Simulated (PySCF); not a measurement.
Gas-phase reaction: SnCl4 + F2 ⇌ SnF2 + 2 Cl2

Method: PySCF energies plus ideal-gas RRHO corrections (1 bar). † marks an energy on the PBE0/def2-TZVP geometry and frequencies. CCSD(T) freezes the core. All species are closed-shell singlets. B3LYP is the form with VWN-RPA correlation. Sn: scalar-relativistic def2 core potential, no spin-orbit coupling. CCSD(T) isn't extrapolated to the basis-set limit; its ΔH°(298 K) is 40.2 kJ in def2-SVP and -12.9 kJ in def2-TZVPP. The harmonic model lacks anharmonicity and excited electronic states, which grow with temperature; levels with a mode under 35 cm⁻¹ are left out. Soft modes under 120 cm⁻¹ make the harmonic entropy rough for SnCl4.

ΔH° and ΔS° at 298 K: B3LYP/def2-TZVP† -76 kJ, 158 J/K; BLYP/def2-TZVP† -100 kJ, 158 J/K; CCSD(T)/def2-SVP† 40 kJ, 158 J/K; CCSD(T)/def2-TZVPP† -13 kJ, 158 J/K.

**Question.** With the heat capacities included, give log10 K (1 bar) at 600, 1200, 1400, 1600, 1800 K from B3LYP/def2-TZVP†, BLYP/def2-TZVP†, CCSD(T)/def2-SVP†, CCSD(T)/def2-TZVPP†.

**Answer.** 
| T (K) | B3LYP/def2-TZVP† | BLYP/def2-TZVP† | CCSD(T)/def2-SVP† | CCSD(T)/def2-TZVPP† |
|---|---|---|---|---|
| 600 | 14.7 | 16.8 | 4.6 | 9.2 |
| 1200 | 11.1 | 12.2 | 6.1 | 8.4 |
| 1400 | 10.6 | 11.5 | 6.3 | 8.3 |
| 1600 | 10.2 | 11.0 | 6.4 | 8.1 |
| 1800 | 9.8 | 10.5 | 6.5 | 8.0 |
